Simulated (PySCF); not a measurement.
Gas-phase reaction: N2 + C2H4 = CH2NH + HNC

Energies from PySCF, thermal terms from the rigid-rotor harmonic-oscillator model, ideal gas at 1 bar. † marks an energy on the PBE0/def2-TZVP geometry and frequencies; other levels use their own. 6-31G* has spherical d functions here. All species are closed-shell singlets. CH2NH: computed as isolated molecules; such fragments, hydroxides, amides, oligomers or adducts are transient or little studied in the gas. The harmonic model lacks anharmonicity and excited electronic states, which grow with temperature; levels with a mode under 35 cm⁻¹ are left out.

ΔH° and ΔS° at 298 K: HF/6-31G* 241 kJ, 21 J/K; PBE0/def2-QZVP† 218 kJ, 22 J/K; PBE0/def2-SVP† 220 kJ, 22 J/K; PBE0/def2-TZVP 223 kJ, 22 J/K; LDA/def2-TZVP† 207 kJ, 22 J/K; ωB97M-V/def2-TZVP† 218 kJ, 22 J/K.

### Question
With the heat capacities included, give log10 K (1 bar) at 500, 600, 1000, 1200, 1600 K from HF/6-31G*, PBE0/def2-QZVP†, PBE0/def2-SVP†, PBE0/def2-TZVP, LDA/def2-TZVP†, ωB97M-V/def2-TZVP†.

### Answer
```
T (K)  HF/6-31G*  PBE0/def2-QZVP†  PBE0/def2-SVP†  PBE0/def2-TZVP  LDA/def2-TZVP†  ωB97M-V/def2-TZVP†
-----  ---------  ---------------  --------------  --------------  --------------  ------------------
500        -24.0            -21.6           -21.8           -22.1           -20.5               -21.6
600        -19.8            -17.8           -17.9           -18.2           -16.8               -17.8
1000       -11.3            -10.1           -10.2           -10.4            -9.6               -10.1
1200        -9.2             -8.2            -8.3            -8.4            -7.7                -8.2
1600        -6.6             -5.8            -5.9            -6.0            -5.5                -5.8
```
